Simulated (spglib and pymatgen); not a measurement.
Space group Cm (No. 8); a = b = 7.572 Å, c = 5.351 Å, α = γ = 90.00°, β = 134.57°

| atom | site | symmetry | x | y | z |
|---|---|---|---|---|---|
| Ce | 2a | m | 0.2508 | 0.5000 | 0.5011 |
| Nd | 2a | m | 0.2475 | 0.0000 | 0.4978 |
| Al | 4b | 1 | 0.2500 | 0.2502 | 0.0000 |
| O | 4b | 1 | 0.0016 | 0.2125 | 0.0030 |
| O | 4b | 1 | 0.0009 | 0.2331 | 0.5001 |
| O | 2a | m | 0.1956 | 0.5000 | 0.9657 |
| O | 2a | m | 0.3012 | 0.0000 | 0.0292 |

### Question
Generate every atomic position in the conventional cell.

### Answer
20 atoms, in fractional coordinates:

```csv
atom,x,y,z
Ce,0.2508,0.5000,0.5011
Ce,0.7508,0.0000,0.5011
Nd,0.2475,0.0000,0.4978
Nd,0.7475,0.5000,0.4978
Al,0.2500,0.2502,0.0000
Al,0.2500,0.7498,0.0000
Al,0.7500,0.2498,0.0000
Al,0.7500,0.7502,0.0000
O,0.0016,0.2125,0.0030
O,0.0016,0.7875,0.0030
O,0.5016,0.2875,0.0030
O,0.5016,0.7125,0.0030
O,0.0009,0.2331,0.5001
O,0.0009,0.7669,0.5001
O,0.5009,0.2669,0.5001
O,0.5009,0.7331,0.5001
O,0.1956,0.5000,0.9657
O,0.6956,0.0000,0.9657
O,0.3012,0.0000,0.0292
O,0.8012,0.5000,0.0292
```

The structure is the DFT-relaxed one (GGA, GGA+U or r2SCAN) of Materials Project entry mp-1226589. (spglib and pymatgen; tolerance 0.01 Å.)
